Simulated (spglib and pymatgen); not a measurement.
RbCaBr₃: orthorhombic, a = 9.6926 Å, b = 4.3779 Å, c = 16.0947 Å, α = 90.00°, β = 90.00°, γ = 90.00°.

Problem. Compute d for (-1 0 2) and (103) and their interplanar angle.

Solution. d(-1 0 2) = 6.192 Å, d(103) = 4.694 Å, angle between normals 68.7°; both lie in the zone [010].

Problem. Give the spacings of the planes (320) and (-1 3 -2) and the angle between them.

Solution. d(320) = 1.812 Å, d(-1 3 -2) = 1.420 Å, angle between normals 43.6°; both lie in the zone [-4 6 11].

Problem. Compute d for (3 2 -2) and (2 3 -1) and their interplanar angle.

Solution. d(3 2 -2) = 1.768 Å, d(2 3 -1) = 1.392 Å, angle between normals 18.8°; both lie in the zone [4 -1 5].

Structure: Materials Project mp-998536, relaxed with DFT. By spglib and pymatgen, symprec 0.01 Å.
